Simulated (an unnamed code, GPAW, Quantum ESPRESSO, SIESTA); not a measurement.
**One structure in several programs: CrAs (P6_3/mmc, 4 atoms in the cell)**

Self-consistent single point.

```yaml
crystal:
  lattice:
    - [3.60838, 0.00000, 0.00000]
    - [-1.80419, 3.12495, 0.00000]
    - [0.00000, 0.00000, 5.93228]
  atoms:
    - { symbol: Cr, position: [0.00000, 0.00000, 0.00000], spin: 3.0 }
    - { symbol: Cr, position: [0.00000, 0.00000, 0.50000], spin: 3.0 }
    - { symbol: As, position: [0.33333, 0.66667, 0.25000] }
    - { symbol: As, position: [0.66667, 0.33333, 0.75000] }
```
(The spins are starting values, not results.)

Shared settings, as the unnamed code writes them: kpoints.mp_grid.grid = 6 6 3; scf.occupations.method = gaussian; scf.occupations.width = 0.05 eV. Potentials and cutoffs stand in the table.

```tsv
code	model	pressure (GPa)	size of the net moment (μB/atom)	cutoff
SIESTA	GGA PBEsol, numerical atomic orbitals DZP, PseudoDojo PBEsol standard norm-conserving potentials (rewritten from UPF to PSML)	-4.59	1.41	grid 400 Ry
GPAW	PBEsol, GPAW PAW datasets PBEsol (made by gpaw-setup)	-7.14	1.33	850 eV
Quantum ESPRESSO	PBEsol, GBRV 1.5 ultrasoft (PBESOL) pseudopotentials	-7.16	1.33	50 Ry
unnamed code	PBEsol, default PAW files made with PBE	-7.70	1.33	420 eV
```

On the unnamed code's run: the magnetic order is the one reached from the typed start; others were not searched systematically. The program warned that, by what it read of turns of the moments, another magnetic order lies lower.

The spread over the programs that give each value: pressure within 3.11 GPa; size of the net moment within 0.08 μB/atom.

SIESTA uses small atom-centred bases, whose incompleteness enters pressures, forces and empty levels differently from a plane-wave cutoff. The unnamed code's pressure is given at a fixed set of plane waves, as the other plane-wave codes print theirs; with its correction for the finite basis it is -7.65 GPa. In the pressure, SIESTA (by 2.56) lies more than 1 GPa from the median of the plane-wave programs.

On the base mesh (7 7 4) the same programs gave: the unnamed code pressure -7.05 GPa; Quantum ESPRESSO pressure -6.36 GPa; GPAW pressure -6.31 GPa; SIESTA pressure -5.08 GPa.

The values differ from the base mesh's, so the mesh still matters here: the table compares the programs at equal settings.

The starting cell comes from a database of computed structures (which also holds hypothetical and non-ambient phases and stackings), without a prior relaxation at this level. Its lattice was rescaled by a random factor within 2.5 % of one.

Keys are those of the unnamed code.
